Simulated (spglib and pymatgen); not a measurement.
## Na$_{2}$ReO$_{3}$ in P6₃/mcm

```cif
data_Na8O12Re4
_chemical_formula_sum 'Na8 Re4 O12'
_space_group_name_H-M_alt 'P63/mcm'
_space_group_IT_number 193
_space_group_name_Hall '-P 6c 2'
_cell_length_a 5.54603
_cell_length_b 5.54603
_cell_length_c 12.10054
_cell_angle_alpha 90.000
_cell_angle_beta 90.000
_cell_angle_gamma 120.000
loop_
_atom_site_label
_atom_site_type_symbol
_atom_site_symmetry_multiplicity
_atom_site_Wyckoff_symbol
_atom_site_fract_x
_atom_site_fract_y
_atom_site_fract_z
_atom_site_occupancy
Na1 Na 4 c 0.33333 0.66667 0.25000 1
Na2 Na 4 d 0.33333 0.66667 0.00000 1
Re1 Re 4 e 0.00000 0.00000 0.15473 1
O1 O 12 k 0.32215 0.32215 0.12353 1
```

How many optical modes are there at Γ, of which symmetry, and which show in IR and Raman spectra?

Point group 6/mmm, 24 atoms in the primitive cell, 72 modes. Γ = 3A1g + 2A2g + 3B1g + 4B2g + 5E1g + 7E2g + 2A1u + 5A2u + 4B1u + B2u + 7E1u + 5E2u. Acoustic: A2u + E1u. IR active: 4A2u + 6E1u. Raman active: 3A1g + 5E1g + 7E2g. Silent: 2A2g + 3B1g + 4B2g + 2A1u + 4B1u + B2u + 5E2u. (Labels as in phonopy's character tables, standard setting.)

The structure is the DFT-relaxed one (GGA, GGA+U or r2SCAN) of Materials Project entry mp-1210286. Worked out with spglib and pymatgen to 0.01 Å.
